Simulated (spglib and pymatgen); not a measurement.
Simulated powder pattern, Cu Kα, λ = 1.54184 Å (kinematic, ideal powder, no thermal factors, no anomalous dispersion; the 14 strongest lines at most, above 1 %, up to 2θ = 90°):

```tsv
2θ (°)	I/Imax (%)
19.14	8.4
27.19	100
31.50	33
33.47	4.6
40.49	6.7
45.15	43
53.51	35
54.81	5.6
56.09	6.9
65.76	5.2
72.54	11
74.74	7.6
83.35	7.7
89.70	7.0
```

### Question
Pick the candidate that matches the pattern.
A) V2O3, Ia-3 (No. 206), a = b = c = 9.5741 Å, α = β = γ = 90.00°
B) LaB4, P4/mbm (No. 127), a = b = 7.3197 Å, c = 4.1876 Å, α = β = γ = 90.00°
C) ZrO2, Pbca (No. 61), a = 5.0981 Å, b = 10.0931 Å, c = 5.2714 Å, α = β = γ = 90.00°
D) La2O3, Ia-3 (No. 206), a = b = c = 11.3602 Å, α = β = γ = 90.00°

### Answer
D, La2O3, Ia-3 (No. 206), a = b = c = 11.3602 Å, α = β = γ = 90.00°

Other candidates: ZrO2, DFT-relaxed, Materials Project mp-1190186; LaB4, DFT-relaxed, Materials Project mp-7283; V2O3, DFT-relaxed, Materials Project mp-21579.

The structure is the DFT-relaxed one (GGA, GGA+U or r2SCAN) of Materials Project entry mp-2292. (spglib and pymatgen; tolerance 0.01 Å.)
